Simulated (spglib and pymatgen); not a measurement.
**KEuNb2O6 in Pmn2₁**

Space group Pmn2₁ (No. 31); a = 8.1088 Å, b = 5.7846 Å, c = 5.7082 Å, α = β = γ = 90.00°

| atom | site | symmetry | x | y | z |
|---|---|---|---|---|---|
| K | 2a | m.. | 0.0000 | 0.2699 | 0.0024 |
| Eu | 2a | m.. | 0.0000 | 0.7912 | 0.4905 |
| Nb | 4b | 1 | 0.2517 | 0.2528 | 0.4986 |
| O | 2a | m.. | 0.5000 | 0.2526 | 0.4446 |
| O | 2a | m.. | 0.0000 | 0.2414 | 0.5332 |
| O | 4b | 1 | 0.2315 | 0.0184 | 0.2319 |
| O | 4b | 1 | 0.2206 | 0.5332 | 0.2841 |

Task: How many optical modes are there at Γ, of which symmetry, and which show in IR and Raman spectra?

Result: Point group mm2, 20 atoms in the primitive cell, 60 modes. Γ = 17A1 + 13A2 + 13B1 + 17B2. Acoustic: A1 + B1 + B2. IR active: 16A1 + 12B1 + 16B2. Raman active: 16A1 + 13A2 + 12B1 + 16B2. Silent: none. (Labels as in phonopy's character tables, standard setting.)

Structure: Materials Project mp-1523241, relaxed with DFT. Analysis: spglib and pymatgen, 0.01 Å.
